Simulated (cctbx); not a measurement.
# A disordered crystal of nominal K2TlSnCl6

Cell a = 11.2320 Å, b = 11.2320 Å, c = 11.2320 Å, α = 90.00°, β = 90.00°, γ = 90.00°; space group Fm-3m (no. 225); nominal formula K2TlSnCl6.

The data are simulated with cctbx, not measured: Ga Kα, λ = 1.3414 Å, to d = 0.8 Å, 70 % of the full sphere, strongest reflection 20000 counts, noise from counting, a 4 % proportional error and a noise floor of 8 counts (s.d.); no absorption, and some extinction, which the refinements don't model.

With every site full:

```text
Rint 0.039, 103 unique reflections to 0.80 A
cycle     R1     wR2    GooF  max shift (A)
   1  0.1172  0.2503  18.190   0.00126
   2  0.0526  0.1326   9.636   0.00004
final R1 0.0527 wR2 0.1326 GooF 9.636  parameters 6  data/parameter 17.2
atom        x        y        z      Ueq    occ   su(xyz)  su(Uiso or U11)
Tl1    0.50000  0.00000  0.00000   0.0108  1.000  0.00000  0.0009
Sn1    0.00000  0.00000  0.00000   0.0224  1.000  0.00000  0.0012
K1     0.25000  0.75000  0.75000   0.0164  1.000  0.00000  0.0020
Cl1    0.00000  0.00000  0.77288   0.0159  1.000  0.00052  0.0017
difference map: max 1.80 min -7.94 rms 0.45
Q1    0.0000  0.0000  0.5000    4    1.82  0.00 A from Tl1
Q2    0.0000  0.0000  0.0954   24    0.68  1.07 A from Sn1
Q3    0.0000  0.0701  0.0701   48    0.63  1.11 A from Sn1
Q4    0.0592  0.0592  0.0592   32    0.55  1.15 A from Sn1
Q5    0.0000  0.1743  0.1743   48    0.53  2.05 A from Cl1
Q6    0.0745  0.0745  0.1378   96    0.38  1.55 A from Cl1
```

With the occupancies of the suspect sites free, each still typed as its main element:

```text
Rint 0.039, 103 unique reflections to 0.80 A
cycle     R1     wR2    GooF  max shift (A)
   1  0.0836  0.2227  16.272   0.00025
  11  0.0104  0.0182   1.329   0.00002
final R1 0.0104 wR2 0.0182 GooF 1.327  parameters 7  data/parameter 14.7
atom        x        y        z      Ueq    occ   su(xyz)  su(Uiso or U11)
Tl1    0.50000  0.00000  0.00000   0.0125  1.000  0.00000  0.0001
Sn1    0.00000  0.00000  0.00000   0.0089  0.743  0.00000  0.0003
K1     0.25000  0.75000  0.75000   0.0180  1.000  0.00000  0.0003
Cl1    0.00000  0.00000  0.77302   0.0172  1.000  0.00007  0.0002
su of occupancy Sn1: 0.003
difference map: max 0.25 min -0.84 rms 0.11
Q1    0.0000  0.1683  0.1683   48    0.25  2.00 A from Cl1
Q2    0.1022  0.1683  0.1683   96    0.18  2.11 A from K1
Q3    0.0000  0.1161  0.3243   96    0.17  1.70 A from Cl1
Q4    0.0769  0.0769  0.1385   96    0.16  1.58 A from Cl1
Q5    0.1026  0.1026  0.2987   96    0.16  1.82 A from Cl1
Q6    0.1652  0.1652  0.3348   32    0.15  1.65 A from K1
```

**Question.** What is the disorder?

X-rays count electrons. Sn1 refines to 0.743(0.003), or 37.1 electrons; the site truly holds 0.75 Sn, 37.5 electrons, which is 0.750 of Sn. A value under 1 can't tell vacancies from a lighter guest, and one over 1 needs a heavier guest; chemistry or a second radiation must settle which. Occupancy correlates with U and the scale, so the match is approximate.

Freeing them takes R1 from 0.0527 to 0.0104 and GooF from 9.64 to 1.33.

This is a model crystal, built by substitution and not relaxed, with assumed displacement parameters.

Run times and hardware (cctbx, K2TlSnCl6), all on 1 thread of Arm Neoverse V2, shared host:

| run | wall time |
| --- | --- |
| refinement (altered settings) | 0.38 s |
| refinement | 0.81 s |

[Middle refinement cycles are left out of these outputs.]

[Logs are printed without paths, hosts, clocks, repeated set-up lines and the standing remarks that a program may print on its own settings, such as how far it seeks lower states.]
